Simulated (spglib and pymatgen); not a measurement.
```
CELL_PARAMETERS angstrom
     -1.92624     1.92624     5.17542
      1.92624    -1.92624     5.17542
      1.92624     1.92624    -5.17542
ATOMIC_POSITIONS crystal
  Pr 0.00000 0.00000 0.00000
  Co 0.75000 0.25000 0.50000
  Co 0.25000 0.75000 0.50000
  P  0.64482 0.64482 0.00000
  P  0.35518 0.35518 0.00000
```

Problem. Give the reciprocal lattice vectors (with 2π) and the volume of the Brillouin zone.

Solution. rows in 1/Å:
```
0.0000  1.6309  0.6070
1.6309  0.0000  0.6070
1.6309  1.6309  0.0000
```

Zone volume 3.229 Å⁻³.

Problem. How many irreducible k-points remain of a Γ-centred 8×8×8 mesh, with time reversal?

Solution. 59 of 512.

Coordinates from mp-5054 of the Materials Project (computed, not measured). (spglib and pymatgen; tolerance 0.01 Å.)
